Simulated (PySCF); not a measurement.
C2H3ClO2Si, SMILES O1C=CO[SiH]1Cl. Coordinates come from a PBE0-D3(BJ)/def2-SVP optimisation. The structure was generated by enumeration, and PubChem lists no compound with its InChIKey, so it may never have been made.

Q: Give the equilibrium geometry at PBE0-D3(BJ)/def2-SVP (PySCF confirms it by a frequency run) as Cartesian coordinates in Å, and its point group. (An estimate is asked for; the answer gives what the named calculation found.)

A: point group Cs.
```xyz
9

Cl     2.0116    -0.4505     0.0000
Si     0.2893     0.6557     0.0000
O     -0.7458     0.2065     1.2459
C     -1.8214    -0.4309     0.6697
C     -1.8214    -0.4309    -0.6697
O     -0.7458     0.2065    -1.2459
H      0.6520     2.0825     0.0000
H     -2.5549    -0.8684     1.3448
H     -2.5549    -0.8684    -1.3448
```
Charge 0, spin multiplicity 1.
